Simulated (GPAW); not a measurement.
# Ballistic transport through a C8 chain between two In chains, from relaxation to T(E)

Aim: the conductance of a C8 chain between two In chains after relaxation, and whether geometry, basis or functional moves it most.

Calculated with GPAW 26.7.0; GPAW LCAO, PAW setups; relaxation of the junction within the symmetry of its start, lead ends held, in the first sound run; inputs show where later runs differ.

## 1. Starting point

The cell holds 20 atoms: 12 In and 8 C. Its edges and angles: a = 9.000 Å, b = 9.000 Å, c = 45.481 Å, α = 90.0°, β = 90.0°, γ = 90.0°. Regions: left lead, 6 atoms (6 In); channel, 8 atoms (8 C); right lead, 6 atoms (6 In). Vacuum lies along a and b. The structure is stacked along c, and the current runs across the ab planes.

## 2. Relaxing the atoms

Transmission follows bond lengths closely, so the atoms between the held lead ends are relaxed first, within whatever symmetry the start has.

run.py

```python
import json
from ase import Atoms
from ase.constraints import FixAtoms
from ase.optimize import BFGS
from gpaw import GPAW, FermiDirac

device = Atoms(
    ['In', 'In', 'In', 'In', 'In', 'In', 'C', 'C', 'C', 'C', 'C', 'C', 'C', 'C', 'In', 'In', 'In', 'In', 'In', 'In'],
    positions=[
        [4.50000, 4.50000, 1.47500],
        [4.50000, 4.50000, 4.42500],
        [4.50000, 4.50000, 7.37500],
        [4.50000, 4.50000, 10.32500],
        [4.50000, 4.50000, 13.27500],
        [4.50000, 4.50000, 16.22500],
        [4.50000, 4.50000, 18.27070],
        [4.50000, 4.50000, 19.50070],
        [4.50000, 4.50000, 20.84070],
        [4.50000, 4.50000, 22.07070],
        [4.50000, 4.50000, 23.41070],
        [4.50000, 4.50000, 24.64070],
        [4.50000, 4.50000, 25.98070],
        [4.50000, 4.50000, 27.21070],
        [4.50000, 4.50000, 29.25640],
        [4.50000, 4.50000, 32.20640],
        [4.50000, 4.50000, 35.15640],
        [4.50000, 4.50000, 38.10640],
        [4.50000, 4.50000, 41.05640],
        [4.50000, 4.50000, 44.00640]],
    cell=[[9.0, 0.0, 0.0], [0.0, 9.0, 0.0], [0.0, 0.0, 45.4814]],
    pbc=True)

device.set_constraint(FixAtoms([0, 1, 2, 3, 4, 15, 16, 17, 18, 19]))
device.calc = GPAW(mode='lcao', basis='dzp', xc='PBE', h=0.18,
                   kpts={'size': (1, 1, 2), 'gamma': True},
                   symmetry={'tolerance': 1e-3, 'extra_ids': [1, 1, 1, 1, 1, 0, 0, 0, 0, 0, 0, 0, 0, 0, 0, 1, 1, 1, 1, 1]},
                   occupations=FermiDirac(0.1), maxiter=250,
                   mixer=dict(beta=0.1, nmaxold=8, weight=100.0),
                   convergence=dict(density=0.0001), txt='relax.txt')
path = []
opt = BFGS(device, maxstep=0.15)
opt.attach(lambda: path.append((device.get_potential_energy(), device.positions.tolist(), device.get_forces().tolist())))
relaxed = bool(opt.run(fmax=0.05, steps=50))
json.dump(dict(relaxed=relaxed, path=path, positions=device.positions.tolist(), moments=device.get_magnetic_moments().tolist(),
               forces=device.get_forces(apply_constraint=False).tolist()), open('result.json', 'w'))
```

Run with:

```console
> OMP_NUM_THREADS=1 OPENBLAS_NUM_THREADS=1 python run.py
```

The log of the run:

```text
Step          Energy          fmax
BFGS:    0      -76.122620        2.291563
BFGS:    1      -75.987091        3.814153
BFGS:    2      -76.238241        0.756448
BFGS:    3      -76.251068        0.834898
BFGS:    4      -76.273697        0.590361
BFGS:    5      -76.292309        0.349612
BFGS:    6      -76.299666        0.260257
BFGS:    7      -76.302402        0.153042
BFGS:    8      -76.303697        0.050704
BFGS:    9      -76.303709        0.008026
```

Elapsed: 9.9 min, on 1 thread of Arm Neoverse V1, shared host; peak memory 1.9 GiB.

Step by step:

```csv
step,energy less that of the first step (eV),largest force (eV/Å)
1,0.0000,2.2916
2,0.1381,3.8142
3,-0.1149,0.7564
4,-0.1281,0.8349
5,-0.1509,0.5904
6,-0.1692,0.3496
7,-0.1761,0.2603
8,-0.1786,0.1530
9,-0.1796,0.0507
10,-0.1797,0.0080
```

The atoms that moved most (Å):

```csv
atom,dx,dy,dz,length
In6,0.000,0.000,-0.091,0.091
In15,0.000,0.000,0.091,0.091
C7,0.000,0.000,-0.052,0.052
C14,0.000,0.000,0.052,0.052
C9,0.000,0.000,-0.023,0.023
C12,0.000,0.000,0.023,0.023
C8,0.000,0.000,-0.022,0.022
C13,0.000,0.000,0.022,0.022
```

The relaxation lowered the energy of the cell by 0.180 eV (energies extrapolated to zero smearing; the optimiser's log prints free energies). The largest force left on a free atom is 0.0080 eV/Å.

## 3. GPAW, dzp

Localised orbitals split the wire into layers that couple to their neighbours alone, which is what the Green's function method needs; double zeta with polarisation is the usual level for numbers.

This step: GPAW LCAO, PAW setups; Landauer transmission from Green's functions with principal layers (ASE), zero bias (GPAW 26.7.0).

run.py

```python
import json
import numpy as np
from ase import Atoms
from ase.transport.calculators import TransportCalculator
from gpaw import GPAW, FermiDirac
from gpaw.lcao.tools import get_lcao_hamiltonian
from scipy.linalg import eigh

# The junction with lead layers at both ends, along the third cell vector
device = Atoms(
    ['In', 'In', 'In', 'In', 'In', 'In', 'C', 'C', 'C', 'C', 'C', 'C', 'C', 'C', 'In', 'In', 'In', 'In', 'In', 'In'],
    positions=[
        [4.50000, 4.50000, 1.47500],
        [4.50000, 4.50000, 4.42500],
        [4.50000, 4.50000, 7.37500],
        [4.50000, 4.50000, 10.32500],
        [4.50000, 4.50000, 13.27500],
        [4.50000, 4.50000, 16.13384],
        [4.50000, 4.50000, 18.21899],
        [4.50000, 4.50000, 19.47891],
        [4.50000, 4.50000, 20.81795],
        [4.50000, 4.50000, 22.07593],
        [4.50000, 4.50000, 23.40547],
        [4.50000, 4.50000, 24.66345],
        [4.50000, 4.50000, 26.00249],
        [4.50000, 4.50000, 27.26241],
        [4.50000, 4.50000, 29.34756],
        [4.50000, 4.50000, 32.20640],
        [4.50000, 4.50000, 35.15640],
        [4.50000, 4.50000, 38.10640],
        [4.50000, 4.50000, 41.05640],
        [4.50000, 4.50000, 44.00640]],
    cell=[[9.0, 0.0, 0.0], [0.0, 9.0, 0.0], [0.0, 0.0, 45.4814]],
    pbc=True)

# One principal layer of the lead: the first 3 atoms of the device
lead = Atoms(
    ['In', 'In', 'In'],
    positions=[
        [4.50000, 4.50000, 1.47500],
        [4.50000, 4.50000, 4.42500],
        [4.50000, 4.50000, 7.37500]],
    cell=[[9.0, 0.0, 0.0], [0.0, 9.0, 0.0], [0.0, 0.0, 8.85]],
    pbc=True)

settings = dict(mode='lcao', basis='dzp', xc='PBE', h=0.2,
                occupations=FermiDirac(0.1), maxiter=250,
                mixer=dict(beta=0.1, nmaxold=8, weight=100.0),
                convergence=dict(density=0.0001))
energies = np.arange(-2, 2 + 1e-9, 0.025)
eta = 0.0001
n1, n2 = 1, 1
# k and -k transmit alike, so half of the mesh across the current serves
mesh = [(i, j) for i in range(n1) for j in range(n2) if (i, j) <= (-i % n1, -j % n2)]
weights = np.array([1 if (i, j) == (-i % n1, -j % n2) else 2 for i, j in mesh]) / (n1 * n2)

# [... helper functions left out ...]
fermi_lead = ground_state(lead, (1, 1, 13), 'lead.txt')
fermi_device = ground_state(device, (1, 1, 2), 'device.txt')
# [... loop over the mesh left out, but for ...]
        # Shift the lead onto the potential of the device's first layer
        shift = ((H[:, 0, 0] - H0[:, 0, 0]) / S0[0, 0]).real.mean()
# [...]
kT = 8.617333e-5 * 300
bias = [0.1, 0.2, 0.5, 1.0, 1.5, 2.0]
# [... integrals and printing left out ...]
```

The log of the run:

```text
basis functions: device 380, principal layer 69
Fermi level: lead -2.2014 eV, device -2.5030 eV; lead shifted by 0.0221 eV
largest coupling past the next layer 1.88e-06 eV, largest misfit of the first layer 0.055 eV
  E-E_F (eV)   T (one spin)  [channel counts left out]
    -2.000    2.6548e-07
    -1.975    1.6176e-07
    -1.950    2.1672e-08
    -1.925    9.9486e-13
    -1.900    6.7653e-13
    -1.875    7.0948e-13
    -1.850    9.4610e-13
    -1.825    1.5571e-12
    -1.800    3.2601e-12
    -1.775    9.5807e-12
    -1.750    5.1357e-11
    -1.725    1.3647e-09
    -1.700    1.1502e-07
    -1.675    1.6475e-10
    -1.650    1.5239e-11
    -1.625    3.4858e-12
[...]
1.825    1.6539e+00
     1.850    1.6527e+00
     1.875    1.6734e+00
     1.900    1.6388e+00
     1.925    1.6414e+00
     1.950    1.6423e+00
     1.975    1.6435e+00
     2.000    1.6451e+00
conductance at 300 K: 1.0173 G0 a cell; thermopower -25.44 uV/K
current from the zero-bias T(E) at 0.1 V: 7.8073 uA
current from the zero-bias T(E) at 0.2 V: 15.271 uA
current from the zero-bias T(E) at 0.5 V: 33.005 uA
current from the zero-bias T(E) at 1.0 V: 59.237 uA
current from the zero-bias T(E) at 1.5 V: 91.859 uA
current from the zero-bias T(E) at 2.0 V: 129.56 uA
```

The job ended after 1.7 min (1 thread; peak memory 1.4 GiB).

Numbers from this step:

```yaml
conductance: 1.017 G₀
largest_coupling_past_the_next_principal_layer: 1.88e-6 eV
largest_misfit_of_the_first_principal_layer: 0.05507 eV
shift_that_aligns_the_lead: 0.02206 eV
basis_functions_of_the_junction: 380
basis_functions_of_a_principal_layer: 69
transmission_at_the_fermi_level_one_spin: 1.054
```

One spin. Table of transmission, zone mean by energy, zero at the Fermi level:

```csv
energy (eV),"transmission, zone mean"
-2.000,2.7e-7
-1.900,0
-1.800,3.3e-12
-1.700,1.2e-7
-1.600,1.2e-12
-1.500,0
-1.400,0
-1.300,0
-1.200,7.3e-8
-1.100,1.7e-7
-1.000,2.4e-7
-0.900,2.9e-7
-0.800,3.2e-7
-0.700,3.5e-7
-0.600,3.7e-7
-0.500,3.9e-7
-0.400,4.0e-7
-0.300,4.1e-7
-0.200,4.2e-7
-0.150,1.36
-0.100,0.583
0.000,1.05
0.100,1.25
0.200,1.24
0.300,1.27
0.400,1.37
0.500,1.51
0.600,1.65
0.700,1.79
0.800,1.91
0.900,1.98
0.975,2.00
1.000,1.99
1.100,1.96
1.200,1.90
1.300,1.85
1.400,1.80
1.500,1.75
1.600,1.71
1.700,1.68
1.800,1.66
1.900,1.64
2.000,1.65
```

Not self-consistent under bias; the bias window is split evenly. Table of current through one cell, from the zero-bias transmission by bias:

```csv
bias (V),"current through one cell, from the zero-bias transmission (μA)"
0.100,7.81
0.200,15.3
0.500,33.0
1.000,59.2
1.500,91.9
2.000,130
```

The transmission of the three most open eigenchannels by energy, zero at the Fermi level:

```csv
energy (eV),channel 1,channel 2,channel 3
-0.400,4.0e-7,0,0
-0.200,4.2e-7,3.9e-10,3.9e-10
0.000,0.527,0.527,4.4e-7
0.200,0.620,0.620,4.5e-7
0.400,0.685,0.685,4.6e-7
0.600,0.826,0.826,4.7e-7
0.800,0.954,0.954,4.8e-7
1.000,0.997,0.997,5.0e-7
1.200,0.952,0.952,5.2e-7
1.400,0.899,0.899,5.5e-7
1.600,0.857,0.857,5.8e-7
1.800,0.829,0.829,6.2e-7
2.000,0.823,0.823,6.7e-7
```

At -0.15 eV T drops to or jumps from 1.36 where the lead's channel count changes: a band edge of the lead lies in the thermal window, and enters the average. Couplings past the next layer reach 1.9e-6 eV, small enough to drop; the matrix elements of the cell's first layer differ from the bulk lead's by up to 0.055 eV. That layer keeps its own values in the calculation, and only beyond it is the lead taken as perfect. The Fermi levels of lead and junction count from different zeros of potential, one for each periodic cell; with both set to zero, the small remaining shift is what aligns them. By hand: G = 1.017 × 77.48 μS = 78.8 μS, a resistance of 12.7 kΩ; at 0.1 V a linear junction would pass 7.88 μA, and the integral over the bias window gives 7.81 μA.

## 4. Single-zeta polarised basis

The second zeta is dropped, the polarisation orbitals stay.

Edit run.py of step 3 so:

```diff
@@ -45,3 +45,3 @@
 
-settings = dict(mode='lcao', basis='dzp', xc='PBE', h=0.2,
+settings = dict(mode='lcao', basis='szp(dzp)', xc='PBE', h=0.2,
                 occupations=FermiDirac(0.1), maxiter=250,
```

The log of the run:

```text
basis functions: device 240, principal layer 42
Fermi level: lead -2.3506 eV, device -2.9667 eV; lead shifted by 0.0163 eV
largest coupling past the next layer 1.86e-06 eV, largest misfit of the first layer 0.055 eV
  E-E_F (eV)   T (one spin)  channels
    -2.000    6.5726e-15    0.0000
    -1.975    8.3475e-15    0.0000
    -1.950    1.2616e-14    0.0000
    -1.925    2.2990e-14    0.0000
    -1.900    5.3243e-14    0.0000
    -1.875    1.7749e-13    0.0000
    -1.850    1.1880e-12    0.0000
    -1.825    7.0795e-11    0.0000
    -1.800    1.4418e-10    0.0000
    -1.775    1.3202e-12    0.0000
    -1.750    1.6054e-13    0.0000
    -1.725    4.1064e-14    0.0000
    -1.700    1.5146e-14    0.0000
    -1.675    6.9759e-15    0.0000
    -1.650    3.7387e-15    0.0000
    -1.625    2.2409e-15    0.0000
[...]
1.825    1.4211e+00    3.0000
     1.850    1.4338e+00    3.0000
     1.875    1.4146e+00    3.0000
     1.900    1.4464e+00    3.0000
     1.925    1.4596e+00    3.0000
     1.950    1.4721e+00    3.0000
     1.975    1.4847e+00    3.0000
     2.000    1.4975e+00    3.0000
conductance at 300 K: 0.93077 G0 a cell; thermopower -33.95 uV/K
current from the zero-bias T(E) at 0.1 V: 7.1671 uA
current from the zero-bias T(E) at 0.2 V: 14.122 uA
current from the zero-bias T(E) at 0.5 V: 32.408 uA
current from the zero-bias T(E) at 1.0 V: 65.302 uA
current from the zero-bias T(E) at 1.5 V: 103.28 uA
current from the zero-bias T(E) at 2.0 V: 137.79 uA
```

Run time: 65 s. Hardware: 1 thread; peak memory 1.4 GiB.

This step gave:

```yaml
conductance: 0.9308 G₀
largest_coupling_past_the_next_principal_layer: 1.86e-6 eV
largest_misfit_of_the_first_principal_layer: 0.05460 eV
shift_that_aligns_the_lead: 0.01632 eV
basis_functions_of_the_junction: 240
basis_functions_of_a_principal_layer: 42
transmission_at_the_fermi_level_one_spin: 0.9538
open_channels_of_the_lead_at_the_fermi_level_one_spin: 3
```

One spin. Transmission, zone mean against energy, zero at the Fermi level:

```csv
energy (eV),"transmission, zone mean"
-2.000,0
-1.800,1.4e-10
-1.600,0
-1.400,0
-1.200,6.1e-10
-1.000,7.0e-9
-0.800,1.3e-8
-0.600,1.8e-8
-0.400,2.5e-8
-0.200,3.3e-8
-0.150,0.639
0.000,0.954
0.200,1.41
0.400,1.74
0.600,1.99
0.625,1.99
0.800,1.88
1.000,1.62
1.200,1.43
1.400,1.36
1.600,1.36
1.800,1.41
2.000,1.50
```

Crossings of the lead's bands, unfolded to its shortest repeat. The open channels, zone mean by energy, zero at the Fermi level:

```csv
energy (eV),"open channels, zone mean"
-1.400,0
-1.200,1
-1.000,1
-0.800,1
-0.600,1
-0.400,1
-0.200,1
0.000,3
0.200,3
0.400,3
0.600,3
0.800,3
1.000,3
1.200,3
1.400,3
1.600,3
1.800,3
2.000,3
```

Not self-consistent under bias; the bias window is split evenly. Current through one cell, from the zero-bias transmission against bias:

```csv
bias (V),"current through one cell, from the zero-bias transmission (μA)"
0.100,7.17
0.200,14.1
0.500,32.4
1.000,65.3
1.500,103
2.000,138
```

Transmission of the three most open eigenchannels against energy, zero at the Fermi level:

```csv
energy (eV),channel 1,channel 2,channel 3
-0.300,2.8e-8,0,0
-0.200,3.2e-8,1.9e-10,1.9e-10
-0.100,0.235,0.235,3.6e-8
0.000,0.477,0.477,4.1e-8
0.100,0.642,0.642,4.5e-8
0.200,0.705,0.705,5.1e-8
0.300,0.781,0.781,5.6e-8
0.400,0.872,0.872,6.2e-8
0.500,0.954,0.954,6.9e-8
0.600,0.995,0.995,7.7e-8
0.700,0.988,0.988,8.5e-8
0.800,0.942,0.942,9.4e-8
0.900,0.875,0.875,1.0e-7
1.000,0.808,0.808,1.2e-7
1.100,0.753,0.753,1.3e-7
1.200,0.715,0.715,1.4e-7
1.300,0.692,0.692,1.6e-7
1.400,0.680,0.680,1.8e-7
1.500,0.676,0.676,2.0e-7
1.600,0.680,0.680,2.2e-7
1.700,0.690,0.690,2.5e-7
1.800,0.705,0.705,2.8e-7
1.900,0.723,0.723,3.2e-7
2.000,0.749,0.749,3.5e-7
```

The conductance, 0.931 G₀, lies 8.5 % below that of the dzp run.

## 5. Minimal basis

The minimal basis is the cheapest rung: no second zeta and no polarisation.

Edit run.py of step 4 so:

```diff
@@ -45,3 +45,3 @@
 
-settings = dict(mode='lcao', basis='szp(dzp)', xc='PBE', h=0.2,
+settings = dict(mode='lcao', basis='sz(dzp)', xc='PBE', h=0.2,
                 occupations=FermiDirac(0.1), maxiter=250,
```

The log of the run:

```text
basis functions: device 140, principal layer 27
Fermi level: lead -2.2681 eV, device -2.9757 eV; lead shifted by 0.0253 eV
largest coupling past the next layer 1.93e-06 eV, largest misfit of the first layer 0.028 eV
  E-E_F (eV)   T (one spin)  channels
    -2.000    2.1464e-09    1.0000
    -1.975    2.1533e-09    1.0000
    -1.950    2.1281e-09    1.0000
[...]
1.975    1.4493e+00    3.0000
     2.000    1.4647e+00    3.0000
conductance at 300 K: 0.95744 G0 a cell; thermopower -33.64 uV/K
current from the zero-bias T(E) at 0.1 V: 7.3526 uA
current from the zero-bias T(E) at 0.2 V: 14.38 uA
current from the zero-bias T(E) at 0.5 V: 32.456 uA
current from the zero-bias T(E) at 1.0 V: 65.401 uA
current from the zero-bias T(E) at 1.5 V: 103.35 uA
current from the zero-bias T(E) at 2.0 V: 137.05 uA
```

Wall time 45 s (1 thread); peak memory 1.3 GiB.

Numbers from this step:

```yaml
conductance: 0.9574 G₀
largest_coupling_past_the_next_principal_layer: 1.93e-6 eV
largest_misfit_of_the_first_principal_layer: 0.02775 eV
shift_that_aligns_the_lead: 0.02526 eV
basis_functions_of_the_junction: 140
basis_functions_of_a_principal_layer: 27
transmission_at_the_fermi_level_one_spin: 0.9890
```

The conductance, 0.957 G₀, lies 5.9 % below that of the dzp run.

## 6. LDA in the dzp basis: xc = "LDA"

Back in the dzp basis, the functional changes from PBE to LDA, to set the spread between functionals beside that between bases.

Edit run.py of step 5 so:

```diff
@@ -45,3 +45,3 @@
 
-settings = dict(mode='lcao', basis='sz(dzp)', xc='PBE', h=0.2,
+settings = dict(mode='lcao', basis='dzp', xc='LDA', h=0.2,
                 occupations=FermiDirac(0.1), maxiter=250,
```

The log of the run:

```text
basis functions: device 380, principal layer 69
Fermi level: lead -2.4627 eV, device -2.7667 eV; lead shifted by 0.0200 eV
largest coupling past the next layer 1.90e-06 eV, largest misfit of the first layer 0.060 eV
  E-E_F (eV)   T (one spin)  [channel counts left out]
    -2.000    2.1578e-13
    -1.975    2.3610e-13
    -1.950    2.9857e-13
[...]
1.975    1.6911e+00
     2.000    1.6935e+00
conductance at 300 K: 1.046 G0 a cell; thermopower -25.8 uV/K
current from the zero-bias T(E) at 0.1 V: 8.0359 uA
current from the zero-bias T(E) at 0.2 V: 15.76 uA
current from the zero-bias T(E) at 0.5 V: 34.357 uA
current from the zero-bias T(E) at 1.0 V: 61.806 uA
current from the zero-bias T(E) at 1.5 V: 95.353 uA
current from the zero-bias T(E) at 2.0 V: 133.28 uA
```

Run time: 90 s. Hardware: 1 thread; peak memory 1.4 GiB.

This step gave:

| Property | Result |
| --- | --- |
| conductance | 1.046 G₀ |
| largest coupling past the next principal layer | 1.90e-6 eV |
| largest misfit of the first principal layer | 0.06034 eV |
| shift that aligns the lead | 0.02001 eV |
| basis functions of the junction | 380 |
| basis functions of a principal layer | 69 |
| transmission at the Fermi level (one spin) | 1.081 |

One spin. The transmission, zone mean by energy, zero at the Fermi level:

energy (eV), transmission, zone mean and a bar:
```
   -2.000       0.00 
   -1.800       0.00 
   -1.600       0.00 
   -1.400       0.00 
   -1.200       0.00 
   -1.000       0.00 
   -0.800       0.00 
   -0.600       0.00 
   -0.400       0.00 
   -0.200       0.00 
   -0.150       1.43 #####################
    0.000       1.08 ################
    0.200       1.31 ####################
    0.400       1.44 ######################
    0.600       1.70 ##########################
    0.800       1.93 #############################
    0.950       2.00 ##############################
    1.000       1.99 ##############################
    1.200       1.91 #############################
    1.400       1.81 ###########################
    1.600       1.74 ##########################
    1.800       1.70 ##########################
    2.000       1.69 #########################
```

The conductance, 1.05 G₀, lies 2.8 % above that of the dzp run. At -0.15 eV T drops to or jumps from 1.43 where the lead's channel count changes: a band edge of the lead lies in the thermal window, and enters the average.

(Part 1 of 2 ends here.)

[Logs are printed without paths, hosts, clocks, repeated set-up lines and the standing remarks that a program may print on its own settings, such as how far it seeks lower states.]

[Hosts, paths, dates, database ids (printed as entryN), source tags and the programs' standing remarks are cut or masked in the printed files.]
